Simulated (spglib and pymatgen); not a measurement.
**CoGe in P2₁3**

Space group P2₁3 (No. 198); a = b = c = 4.579 Å, α = β = γ = 90.00°

```
atom  site  symmetry       x       y       z
----  ----  --------  ------  ------  ------
Co      4a       .3.  0.1368  0.1368  0.1368
Ge      4a       .3.  0.8398  0.8398  0.8398
```

In the conventional cell, repeated periodically, the Ge atom at (0.8398, 0.8398, 0.8398) of the first cell is removed; no atom relaxes.

Question: Give the symmetry of the changed crystal and its independent sites.

Answer: Trigonal, point group 3 (order 3, from 12), Pearson symbol hR7. Geometry alone; nothing is said of energy. Sites in one of the equivalent settings:

Space group R3, hexagonal axes (No. 146); a = 6.4763 Å, b = 6.4763 Å, c = 7.9319 Å, α = 90.00°, β = 90.00°, γ = 120.00°

```
atom  site  symmetry       x       y       z
----  ----  --------  ------  ------  ------
Co      3a        3.  0.0000  0.0000  0.1368
Co      9b         1  0.0754  0.6509  0.2877
Ge      9b         1  0.1068  0.3932  0.0534
```

Coordinates from mp-10692 of the Materials Project (computed, not measured). Analysis: spglib and pymatgen, 0.01 Å.
